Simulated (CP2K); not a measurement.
## Convergence study of shifted k-point meshes for BN (P3m1, 4 atoms in the cell)

```
CELL_PARAMETERS angstrom
      2.53725     0.00000     0.00000
     -1.26862     2.19732     0.00000
      0.00000     0.00000     4.19890
ATOMIC_POSITIONS crystal
  B  0.66667 0.33333 0.51191
  B  0.33333 0.66667 0.00000
  N  0.66667 0.33333 0.87500
  N  0.33333 0.66667 0.37500
```

Level of theory: CP2K with PBE, GPW, DZVP-MOLOPT-SR-GTH basis, GTH-PBE potentials (GTH_POTENTIALS).

Base settings: CUTOFF = 400 Ry; REL_CUTOFF = 50 Ry; SMEAR/METHOD = FERMI_DIRAC; ELECTRONIC_TEMPERATURE = 580.23 K; KPOINTS/SCHEME = MONKHORST-PACK 5 5 3; XC_FUNCTIONAL = PBE; B/BASIS_SET = DZVP-MOLOPT-SR-GTH; B/POTENTIAL = GTH-PBE-q3; N/BASIS_SET = DZVP-MOLOPT-SR-GTH; N/POTENTIAL = GTH-PBE-q5.

Only quantities that move along the ladder and can be compared are tabulated.

The starting cell has typed, rounded lattice constants, without a prior relaxation at this level. Its lattice was rescaled by up to half a per cent. One atom was moved a little off its site on purpose. Values carry the incompleteness of an atom-centred basis. In the base run, with a pressure of about 9 GPa the cell is away from its equilibrium volume at this level. In the base run, forces exceed 1 eV/Å. A gap is left out here, as mesh or smearing make it unsure.

| KPOINTS/SCHEME | free energy less the last step's (meV/atom) | pressure (GPa) | largest difference of a force vector from the last step's (eV/Å) |
|---|---|---|---|
| MACDONALD 3 3 2 0.1666666667 0.1666666667 0 | -33.39 | 8.30 | 0.195 |
| MONKHORST-PACK 4 4 2 | -7.13 | 8.84 | 0.090 |
| MACDONALD 4 4 3 0 0 0.1666666667 | -7.31 | 8.98 | 0.045 |
| MACDONALD 5 5 3 0.1 0.1 0.1666666667 | -2.07 | 9.09 | 0.014 |
| MACDONALD 6 6 3 0 0 0.1666666667 | -0.92 | 9.11 | 0.005 |
| MONKHORST-PACK 6 6 4 | -0.37 | 9.12 | 0.004 |
| MACDONALD 7 7 4 0.07142857143 0.07142857143 0 | -0.09 | 9.13 | 0.001 |
| MONKHORST-PACK 8 8 4 | -0.02 | 9.13 | 0.001 |
| MACDONALD 9 9 5 0.05555555556 0.05555555556 0.1 | -0.01 | 9.13 | 0.000 |
| MONKHORST-PACK 10 10 6 | 0.00 | 9.13 | 0.000 |
| MONKHORST-PACK 12 12 6 | 0.00 | 9.13 | 0.000 |
| MACDONALD 13 13 7 0.03846153846 0.03846153846 0.07142857143 | 0.00 | 9.13 | 0.000 |

Coarsest KPOINTS/SCHEME that holds the free energy within 5 meV/atom of the last step, with all finer ones: MACDONALD 5 5 3 0.1 0.1 0.1666666667; the step before is off by 7.3 meV/atom.

Coarsest KPOINTS/SCHEME that holds the forces within 0.01 eV/Å of the last step, with all finer ones: MACDONALD 6 6 3 0 0 0.1666666667; the step before is off by 0.014 eV/Å.

Coarsest KPOINTS/SCHEME that holds the pressure within 0.05 GPa of the last step, with all finer ones: MACDONALD 5 5 3 0.1 0.1 0.1666666667; the step before is off by 0.15 GPa.

Two neighbours can agree and both be off: MONKHORST-PACK 4 4 2 and MACDONALD 4 4 3 0 0 0.1666666667 differ by 0.18 meV/atom in the free energy, yet lie about 7.3 meV/atom from the last step.
